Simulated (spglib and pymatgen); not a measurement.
Consider the following.

```xyz
19
Lattice="-4.1564 4.1564 4.1564 4.1564 -4.1564 4.1564 4.1564 4.1564 -4.1564" Properties=species:S:1:pos:R:3 pbc="T T T"
Co     0.0000     0.0000     4.1564
Co     4.1564     0.0000     0.0000
Co     0.0000     4.1564     0.0000
Sb     2.8367     2.8367     2.8367
Sb    -1.3196     1.3196     1.3196
Sb     1.3196     1.3196    -1.3196
Sb     1.3196    -1.3196     1.3196
O      0.0000     0.0000     6.2434
O      0.0000     0.0000     2.0693
O      6.2434     0.0000     0.0000
O      2.0693     0.0000     0.0000
O      0.0000     6.2434     0.0000
O      0.0000     2.0693     0.0000
F      2.0782     4.1564     0.0000
F      0.0000     2.0782     4.1564
F      2.0782     0.0000     4.1564
F      4.1564     2.0782     0.0000
F      4.1564     0.0000     2.0782
F      0.0000     4.1564     2.0782
```

Q: Reduce this cell to its standard setting and name the space group.

A: Cubic, point group -43m, Pearson symbol cI38; the primitive cell holds 19 atoms. Sites, in one of the equivalent choices of origin:

Space group I-43m (No. 217); a = b = c = 8.313 Å, α = β = γ = 90.00°

| atom | site | symmetry | x | y | z |
|---|---|---|---|---|---|
| Co | 6b | -42.m | 0.0000 | 0.0000 | 0.5000 |
| Sb | 8c | .3m | 0.3413 | 0.3413 | 0.3413 |
| O | 12e | 2.mm | 0.0000 | 0.0000 | 0.2489 |
| F | 12d | -4.. | 0.0000 | 0.2500 | 0.5000 |

The structure is the DFT-relaxed one (GGA, GGA+U or r2SCAN) of Materials Project entry mp-1105290. Analysis: spglib and pymatgen, 0.01 Å.
